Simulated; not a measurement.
# Quick settings and what they miss: TaGa₃ (P1, 4 atoms in the cell)

Self-consistent single point.

```xyz
4
Lattice="-1.8952 1.8952 4.3319 1.8952 -1.8952 4.3319 1.8952 1.8952 -4.3319" Properties=species:S:1:pos:R:3 pbc="T T T"
Ta    -0.0284     0.0030    -0.0524
Ga    -0.0397    -0.0211     4.4114
Ga     0.0181     1.9332     2.1469
Ga     1.9452    -0.0199     2.1579
```

Method: LDA (PW92), PAW files made with PBE (plane waves).

Base settings: basis.ecutwfc = 420 eV; kpoints.mp_grid.grid = 7 7 9; hamiltonian.xc = lda; hamiltonian.pseudopotentials = {kind: paw} (the program's default PAW files); scf.occupations.method = fermi_dirac; scf.occupations.width = 0.1 eV.

Tight run (finer mesh or higher cutoff; not a proven limit): basis.ecutwfc: 420 eV → 590 eV; kpoints.mp_grid.grid: 7 7 9 → 10 10 13; scf.convergence.dr2_threshold: default (1e-07 eV) → 1e-09 eV. It gave Fermi level (on the code's own zero) 14.99 eV; pressure -5.01 GPa; largest force (vector length) 0.319 eV/Å.

Quick runs, as changes from the base:
- A: the base itself
- B: basis.ecutwfc: 420 eV → 250 eV; kpoints.mp_grid.grid: 7 7 9 → 6 6 6; scf.occupations.method: fermi_dirac → methfessel_paxton; scf.occupations.width: 0.1 eV → 0.5 eV; kpoints.mp_grid.shift: default → 0.5 0.5 0.5; scf.convergence.dr2_threshold: default (1e-07 eV) → 0.0001 eV
- C: basis.ecutwfc: 420 eV → 335 eV; kpoints.mp_grid.grid: 7 7 9 → 2 2 2; hamiltonian.xc: lda → pbesol; scf.convergence.dr2_threshold: default (1e-07 eV) → 0.001 eV [PBEsol]
- D: basis.ecutwfc: 420 eV → 295 eV; kpoints.mp_grid.grid: 7 7 9 → 4 4 4
- E: basis.ecutwfc: 420 eV → 335 eV; kpoints.mp_grid.grid: 7 7 9 → 6 6 6; hamiltonian.xc: lda → pbesol [PBEsol]
- F: basis.ecutwfc: 420 eV → 210 eV; kpoints.mp_grid.grid: 7 7 9 → 4 4 4; scf.convergence.dr2_threshold: default (1e-07 eV) → 0.0001 eV

Energies are extrapolated to zero smearing width, which holds to low order in the width alone.

Dashes: energy of C, E, another energy zero.

† marks runs with another functional, U, potentials or spin treatment: their distance from the tight run is not a convergence error alone.

The count of work is k-points × plane waves × bands × iterations; it is no time. 

Pressures in the table are the program's without its Pulay estimate, at a fixed set of plane waves; the tight run's value above holds the estimate.

The starting cell comes from a database of computed structures (which also holds hypothetical and non-ambient phases and stackings), without a prior relaxation at this level. Its atoms were displaced at random from the sites of space group no. 139. Spin polarisation is off. In the base run, with a pressure of about -5 GPa the cell is away from its equilibrium volume at this level.

```
run  energy less tight (meV/atom)  pressure less tight (GPa)  largest miss in a force vector (eV/Å)  count of work / tight
---  ----------------------------  -------------------------  -------------------------------------  ---------------------
A                             0.6                      -0.04                                  0.004                   0.19
B                           778.1                     -57.43                                  0.079                  0.030
C†                              –                       5.50                                  0.126                 0.0028
D                            85.8                      -8.96                                  0.028                  0.014
E†                              –                       2.96                                  0.039                  0.059
F                          3815.5                    -197.89                                  0.267                 0.0063
```

Among the runs at the tight run's level, the energy misses run from 0.6 to 3815.5 meV/atom.

Keys are those of the program.
